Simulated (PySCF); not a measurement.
Gas-phase reaction: Ga₂H₆ + 2 NH₂ + 3 Cl₂ → 2 GaNH₂ + 6 HCl

Energies from PySCF, thermal terms from the rigid-rotor harmonic-oscillator model, ideal gas at 1 bar. † marks an energy on the PBE0/def2-TZVP geometry and frequencies. MP2 and CCSD(T) freeze the core. Open shells (unrestricted): NH₂ (multiplicity 2); the rest are closed-shell singlets. Ga: all electrons, no relativistic terms. Ga₂H₆, GaNH₂: computed as isolated molecules; such fragments, hydroxides, amides, oligomers or adducts are transient or little studied in the gas. MP2 isn't extrapolated to the basis-set limit. CCSD(T) isn't extrapolated to the basis-set limit.

```json
[
 {"level": "CCSD(T)/def2-SVP†", "ΔH°(298 K), kJ": "-939"},
 {"level": "MP2/def2-SVP†", "ΔH°(298 K), kJ": "-986"},
 {"level": "r2SCAN/def2-TZVP†", "ΔH°(298 K), kJ": "…"},
 {"level": "LDA/def2-TZVP†", "ΔH°(298 K), kJ": "-877"},
 {"level": "ωB97M-V/def2-TZVP†", "ΔH°(298 K), kJ": "…"},
 {"level": "ωB97X-V/def2-TZVP†", "ΔH°(298 K), kJ": "…"}
]
```

Question: What belongs in the gaps?

Answer: 
- r2SCAN/def2-TZVP†, ΔH°(298 K), kJ: -828
- ωB97M-V/def2-TZVP†, ΔH°(298 K), kJ: -887
- ωB97X-V/def2-TZVP†, ΔH°(298 K), kJ: -857
